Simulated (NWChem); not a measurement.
```tsv
	SMILES	formula	geometry optimised at
A	O=C1OB(O)C1=C	C3H3BO3	B3LYP/6-31G* (spherical d)
B	NC[Si](N)(F)F	CH6F2N2Si	B3LYP/6-31G* (spherical d)
C	C=COB(F)F	C2H3BF2O	B3LYP/6-31G* (spherical d)
D	FC[Si](F)(N)N	CH6F2N2Si	B3LYP/6-31G* (spherical d)
```

Question: Rank by dipole moment, lowest first, as NWChem gives it at M06-2X/def2-TZVP. Flexible species stand in one conformer each, which need not be the lowest.

Answer: C (1.83 D), B (2.29 D), D (2.70 D), A (3.14 D)
